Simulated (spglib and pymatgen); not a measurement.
```cif
data_Mg8O32Te12
_chemical_formula_sum 'Mg8 Te12 O32'
_space_group_name_H-M_alt 'C2/c'
_space_group_IT_number 15
_space_group_name_Hall '-C 2yc'
_cell_length_a 12.59824
_cell_length_b 5.21915
_cell_length_c 11.58384
_cell_angle_alpha 90.000
_cell_angle_beta 98.430
_cell_angle_gamma 90.000
loop_
_space_group_symop_operation_xyz
  'x, y, z'
  '-x, -y, -z'
  '-x, y, -z+1/2'
  'x, -y, z+1/2'
  'x+1/2, y+1/2, z'
  '-x+1/2, -y+1/2, -z'
  '-x+1/2, y+1/2, -z+1/2'
  'x+1/2, -y+1/2, z+1/2'
loop_
_atom_site_label
_atom_site_type_symbol
_atom_site_symmetry_multiplicity
_atom_site_Wyckoff_symbol
_atom_site_fract_x
_atom_site_fract_y
_atom_site_fract_z
_atom_site_occupancy
Mg1 Mg 8 f 0.23212 0.19229 0.35251 1
Te1 Te 4 e 0.00000 0.16142 0.75000 1
Te2 Te 8 f 0.13595 0.18962 0.05616 1
O1 O 8 f 0.26317 0.00952 0.02672 1
O2 O 8 f 0.11438 0.13257 0.63611 1
O3 O 8 f 0.08032 0.06486 0.35308 1
O4 O 8 f 0.19958 0.35563 0.19248 1
```

Task: With the formal charges Mg +2, Te +4, O -2, give the electrostatic site potentials and the Ewald energy per formula unit.

Result: Ewald energy -471.63 eV per Mg2Te3O8 (-45506 kJ/mol). Potentials: Mg (8f) -29.46 V, Te (4e) -38.39 V, Te (8f) -39.37 V, O (8f at 0.263, 0.010, 0.027) 21.60 V, O (8f at 0.114, 0.133, 0.636) 23.70 V, O (8f at 0.080, 0.065, 0.353) 23.18 V, O (8f at 0.200, 0.356, 0.192) 20.76 V (zero of potential: the cell average). This is the point-charge term alone, without repulsion, polarisation or covalency.

The structure is the DFT-relaxed one (GGA, GGA+U or r2SCAN) of Materials Project entry mp-769077. By spglib and pymatgen, symprec 0.01 Å.
